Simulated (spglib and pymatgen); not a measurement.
Space group P6₃/mmc (No. 194); a = b = 2.999 Å, c = 10.679 Å, α = β = 90.00°, γ = 120.00°

```tsv
atom	site	symmetry	x	y	z
Na	2d	-6m2	0.6667	0.3333	0.2500
Ni	2a	-3m.	0.0000	0.0000	0.0000
O	4f	3m.	0.3333	0.6667	0.0971
```

Problem. Expand the sites to the full conventional cell.

Solution. 8 atoms, in fractional coordinates:

| atom | x | y | z |
|---|---|---|---|
| Na | 0.3333 | 0.6667 | 0.7500 |
| Na | 0.6667 | 0.3333 | 0.2500 |
| Ni | 0.0000 | 0.0000 | 0.0000 |
| Ni | 0.0000 | 0.0000 | 0.5000 |
| O | 0.3333 | 0.6667 | 0.0971 |
| O | 0.3333 | 0.6667 | 0.4029 |
| O | 0.6667 | 0.3333 | 0.5971 |
| O | 0.6667 | 0.3333 | 0.9029 |

The structure is the DFT-relaxed one (GGA, GGA+U or r2SCAN) of Materials Project entry mp-971634. (spglib and pymatgen; tolerance 0.01 Å.)
